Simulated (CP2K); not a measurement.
A self-consistent single point of Si (R-3m, 2 atoms in the cell) with CP2K

Level of theory: PBEsol, GPW, DZVP-MOLOPT-SR-GTH basis, GTH-PBE potentials (GTH_POTENTIALS) run with CP2K 2026.2.

This input was run:

```
&GLOBAL
  PROJECT bulk
  RUN_TYPE ENERGY_FORCE
  PRINT_LEVEL LOW
&END GLOBAL
&FORCE_EVAL
  METHOD Quickstep
  STRESS_TENSOR ANALYTICAL
  &DFT
    BASIS_SET_FILE_NAME BASIS_MOLOPT
    POTENTIAL_FILE_NAME GTH_POTENTIALS
    &QS
      METHOD GPW
      EPS_DEFAULT 1E-10
    &END QS
    &MGRID
      CUTOFF 400
      REL_CUTOFF 50
      NGRIDS 4
    &END MGRID
    &SCF
      SCF_GUESS ATOMIC
      EPS_SCF 1E-7
      MAX_SCF 100
      ADDED_MOS 4
      &DIAGONALIZATION
        ALGORITHM STANDARD
      &END DIAGONALIZATION
      &MIXING
        METHOD BROYDEN_MIXING
        ALPHA 0.3
        NBUFFER 8
        BETA 1
      &END MIXING
      &SMEAR ON
        METHOD FERMI_DIRAC
        ELECTRONIC_TEMPERATURE [K] 116.05
      &END SMEAR
    &END SCF
    &KPOINTS
      SCHEME MONKHORST-PACK 4 4 4
      GAMMA_CENTERED T
    &END KPOINTS
    &XC
      &XC_FUNCTIONAL
        &PBE
          PARAMETRIZATION PBESOL
        &END PBE
      &END XC_FUNCTIONAL
    &END XC
    &PRINT
      &MO
        EIGENVALUES T
        OCCUPATION_NUMBERS T
        NDIGITS 8
        FILENAME mo
        &EACH
          QS_SCF 0
        &END EACH
        ADD_LAST NUMERIC
      &END MO
      &MULLIKEN OFF
      &END MULLIKEN
    &END PRINT
  &END DFT
  &SUBSYS
    &CELL
      A 3.82877700 0.00000000 0.00000000
      B 1.91438800 3.31581800 0.00000000
      C 1.91438800 1.10527300 3.12618300
      PERIODIC XYZ
    &END CELL
    &COORD
      Si       0.04082242     0.02356884     0.01666568
      Si       1.91438825     1.10527275     0.78154575
    &END COORD
    &KIND Si
      BASIS_SET DZVP-MOLOPT-SR-GTH
      POTENTIAL GTH-PBE-q4
    &END KIND
  &END SUBSYS
  &PRINT
    &FORCES ON
    &END FORCES
    &STRESS_TENSOR ON
    &END STRESS_TENSOR
  &END PRINT
&END FORCE_EVAL
```

Log, with long lists cut:

```
 GLOBAL| Method name                                                        CP2K
 GLOBAL| Project name                                                       bulk
 GLOBAL| Run type                                                   ENERGY_FORCE

 TOTAL NUMBERS AND MAXIMUM NUMBERS

  Total number of            - Atomic kinds:                                   1
                             - Atoms:                                          2
                             - Shell sets:                                     2
                             - Shells:                                        10
                             - Primitive Cartesian functions:                  8
                             - Cartesian basis functions:                     28
                             - Spherical basis functions:                     26

  Maximum angular momentum of- Orbital basis functions:                        2
                             - Local part of the GTH pseudopotential:          0
                             - Non-local part of the GTH pseudopotential:      2

 SCF PARAMETERS         Density guess:                                    ATOMIC
                        max_scf:                                             100
                        max_diis:                                              4
                        eps_scf:                                        1.00E-07
                        eps_diis:                                       1.00E-01
                        eps_eigval:                                     1.00E-05
                        level_shift [a.u.]:                             0.000000
                        added MOs                                         4    0
                        Mixing method:                            BROYDEN_MIXING
                                                charge density mixing in g-space
                        Smear method:                                FERMI_DIRAC
                        Electronic temperature [K]:                        116.0
                        Electronic temperature [a.u.]:                  3.68E-04
                        Accuracy threshold:                             1.00E-10
                        No outer SCF

 Extrapolation method: initial_guess

 Number of electrons:                                                          8
 Number of occupied orbitals:                                                  4
 Number of molecular orbitals:                                                 8

 Number of orbital functions:                                                 26
 Number of independent orbital functions:                                     26

 SCF WAVEFUNCTION OPTIMIZATION

  Step     Update method      Time    Convergence         Total energy    Change
     1 NoMix/Diag. 0.30E+00      -     1.12258700        -7.9466771432 -7.95E+00
     2 Broy./Diag. 0.30E+00      -     0.00599773        -7.8972678181  4.94E-02
     3 Broy./Diag. 0.30E+00      -     0.02086193        -7.8016587999  9.56E-02
     4 Broy./Diag. 0.30E+00      -     0.00078311        -7.8374597672 -3.58E-02
     5 Broy./Diag. 0.30E+00      -     0.00151674        -7.8429297209 -5.47E-03
     6 Broy./Diag. 0.30E+00      -     0.00027756        -7.8461764426 -3.25E-03
     7 Broy./Diag. 0.30E+00      -     0.00017192        -7.8479414796 -1.77E-03
     8 Broy./Diag. 0.30E+00      -     0.00000170        -7.8481775045 -2.36E-04
     9 Broy./Diag. 0.30E+00      -     0.00000321        -7.8482490528 -7.15E-05
    10 Broy./Diag. 0.30E+00      -     0.00000005        -7.8482567201 -7.67E-06

  *** SCF run converged in    10 steps ***

  Electronic density on regular grids:         -8.0000000000        0.0000000000
  Core density on regular grids:                7.9999999985       -0.0000000015
  Total charge density on r-space grids:       -0.0000000015
  Total charge density g-space grids:          -0.0000000015

  Overlap energy of the core charge distribution:               0.00000000001973
  Self energy of the core charge distribution:                -20.51598485628205
  Core Hamiltonian energy:                                      4.32890268798888
  Hartree energy:                                              10.73550124833708
  Exchange-correlation energy:                                 -2.39667580018272
  Electronic entropic energy:                                  -0.00000000000855
  Fermi energy:                                                 0.20993548079750

  Total energy:                                                -7.84825672012763
  Total energy (extrapolated to T->0):                         -7.84825672012335

 ENERGY| Total FORCE_EVAL ( QS ) energy [hartree]             -7.848257484876147

 FORCES| Atomic forces [hartree/bohr]
 FORCES|   Atom     x               y               z               |f|
 FORCES|      1 -1.24546592E-02 -7.19063573E-03 -5.08447090E-03   1.52537085E-02
 FORCES|      2  1.24543379E-02  7.19045023E-03  5.08433975E-03   1.52533150E-02
 FORCES| Sum    -3.21303996E-07 -1.85502625E-07 -1.31150675E-07
 FORCES| Total atomic force                                       3.93507282E-07

 STRESS| Analytical stress tensor [bar]
 STRESS|                        x                   y                   z
 STRESS|      x        4.06307373386E+04   1.49685634387E+04   1.05841249796E+04
 STRESS|      y        1.49685634387E+04   2.33462636511E+04   6.11054583361E+03
 STRESS|      z        1.05841249796E+04   6.11054583361E+03   1.90252446118E+04
 STRESS| 1/3 Trace                                             2.76674152005E+04
```

The run converged in 10 iterations.

The starting cell has typed, rounded lattice constants, without a prior relaxation at this level. Its lattice was rescaled by up to half a per cent. One atom was moved a little off its site on purpose. Values carry the incompleteness of an atom-centred basis. The potentials were made for another functional than the one used.
